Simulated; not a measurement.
The structure below was handed to an optimiser as a first guess. C2B3, start arrangement: planar ring, atoms in the order B-B-C-C-B.

```xyz
5

B      1.3460     0.0000     0.0000
B      0.4159     1.2801     0.0000
C     -1.0890     0.7912     0.0000
C     -1.0890    -0.7912     0.0000
B      0.4159    -1.2801     0.0000
```
Charge 0, spin multiplicity 2.

**Question.** Describe the outcome of relaxing it with PBE0-D3(BJ)/def2-TZVP, unrestricted.

**Answer.** After 11 energy evaluations the energy has fallen by 412.6 kJ/mol and the atoms rearrange to a network that is planar, 7 bonds (1 B with 2 neighbours, 1 B with 3 neighbours, 1 B with 4 neighbours, 1 C with 2 neighbours, 1 C with 3 neighbours). Against the start: Newly counted as bonds: B2–B5 (2.56 → 1.75 Å), C3–B5 (2.56 → 1.59 Å). The end point (Cs): minimum.

Final geometry:
```xyz
5

B      1.6292     0.0523     0.0000
B      0.4332     1.0367     0.0000
C     -0.9180     0.4213     0.0000
C     -1.3500    -0.8099     0.0000
B      0.2054    -0.7004     0.0000
```

Another start of this set ends 14.59 kJ/mol lower at this level (planar, 7 bonds (1 B with 2 neighbours, 1 B with 3 neighbours, 1 B with 4 neighbours, 1 C with 2 neighbours, 1 C with 3 neighbours); Cs). <S²> is 1.34 against 0.75 for a pure state, so the energy is that of a mixture of spin states. The multiplicity was held at 2; other spin states were not compared, and one may lie lower. Bonds are judged by distance (1.2 times the sum of covalent radii, 1.32 for bridging hydrogen, 1.5 where pieces are held stiffly; atoms across a flat four-ring of two O, N, S or halogen bridges, and doubly bridged s-block atoms, are not joined).

The first relaxation and Hessian took very roughly 4 core-minutes.
